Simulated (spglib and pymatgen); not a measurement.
The cell below is in an arbitrary setting: basis, origin, orientation and order of atoms are not standard.

```cif
data_CaMn7O12
_chemical_formula_sum 'Ca1 Mn7 O12'
_space_group_name_H-M_alt 'P 1'
_space_group_IT_number 1
_cell_length_a 6.37481
_cell_length_b 6.37481
_cell_length_c 7.36100
_cell_angle_alpha 54.736
_cell_angle_beta 125.264
_cell_angle_gamma 109.471
loop_
_space_group_symop_operation_xyz
  'x, y, z'
loop_
_atom_site_label
_atom_site_type_symbol
_atom_site_fract_x
_atom_site_fract_y
_atom_site_fract_z
_atom_site_occupancy
Ca1 Ca 0.92190 0.64205 0.53294 1
Mn1 Mn 0.42190 0.14205 0.53294 1
Mn2 Mn 0.42190 0.64205 0.53294 1
Mn3 Mn 0.92190 0.14205 0.03294 1
Mn4 Mn 0.42190 0.64205 0.03294 1
Mn5 Mn 0.42190 0.14205 0.03294 1
Mn6 Mn 0.92190 0.64205 0.03294 1
Mn7 Mn 0.92190 0.14205 0.53294 1
O1 O 0.40963 0.77222 0.71172 1
O2 O 0.43417 0.51188 0.35416 1
O3 O 0.10068 0.82083 0.84189 1
O4 O 0.61295 0.95100 0.04521 1
O5 O 0.05207 0.12978 0.35416 1
O6 O 0.74312 0.46327 0.84189 1
O7 O 0.23085 0.33310 0.66311 1
O8 O 0.74312 0.46327 0.22399 1
O9 O 0.61295 0.95100 0.40277 1
O10 O 0.10068 0.82083 0.22399 1
O11 O 0.23085 0.33310 0.02067 1
O12 O 0.79173 0.15432 0.71172 1
```

Q: Determine the space group and list the independent atoms.

A: Cubic, point group m-3, Pearson symbol cI40; the primitive cell holds 20 atoms. Sites, in one of the equivalent choices of origin:

Space group Im-3 (No. 204); a = b = c = 7.361 Å, α = β = γ = 90.00°

```csv
atom,site,symmetry,x,y,z
Ca,2a,m-3.,0.0000,0.0000,0.0000
Mn,6b,mmm..,0.0000,0.0000,0.5000
Mn,8c,.-3.,0.2500,0.2500,0.2500
O,24g,m..,0.0000,0.3090,0.1788
```

Structure: Materials Project mp-29283, relaxed with DFT. Analysis: spglib and pymatgen, 0.01 Å.
